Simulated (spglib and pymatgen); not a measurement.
Total pair distribution g(r) of the ideal crystal, all pairs weighted alike, broadened by a Gaussian of σ = 0.08 Å:

```tsv
r (Å)	g(r)
1.5	0.00
1.6	0.01
1.7	0.35
1.8	2.17
1.9	2.84
2.0	0.78
2.1	0.05
2.2	0.00
2.3	0.00
2.4	0.04
2.5	0.63
2.6	2.57
2.7	2.40
2.8	0.52
2.9	0.14
3.0	1.11
3.1	2.47
3.2	1.93
3.3	0.91
3.4	0.49
3.5	0.39
3.6	0.43
3.7	1.61
3.8	1.59
3.9	0.56
4.0	0.64
4.1	0.67
4.2	0.44
4.3	1.03
4.4	0.86
4.5	0.17
4.6	0.35
4.7	1.31
4.8	1.47
4.9	0.65
5.0	0.65
5.1	1.35
5.2	1.85
5.3	2.47
5.4	1.51
5.5	1.45
5.6	0.94
5.7	0.18
5.8	0.60
5.9	1.74
6.0	1.16
```

Problem. Which structure gives this pair distribution?
A) CsRuF6, R-3m, hexagonal axes (No. 166), a = b = 7.9674 Å, c = 7.9146 Å, α = β = 90.00°, γ = 120.00°
B) Cs2CaF4, I4/mmm (No. 139), a = b = 4.4985 Å, c = 14.8330 Å, α = β = γ = 90.00°
C) CsCdF3, Pm-3m (No. 221), a = b = c = 4.4868 Å, α = β = γ = 90.00°
D) CsCaF3, Pm-3m (No. 221), a = b = c = 4.5205 Å, α = β = γ = 90.00°

Solution. A, CsRuF6, R-3m, hexagonal axes (No. 166), a = b = 7.9674 Å, c = 7.9146 Å, α = β = 90.00°, γ = 120.00°

Other candidates: CsCaF3, DFT-relaxed, Materials Project mp-7104; Cs2CaF4, DFT-relaxed, Materials Project mp-15157; CsCdF3, DFT-relaxed, Materials Project mp-8399.

Structure: Materials Project mp-8015, relaxed with DFT. (spglib and pymatgen; tolerance 0.01 Å.)
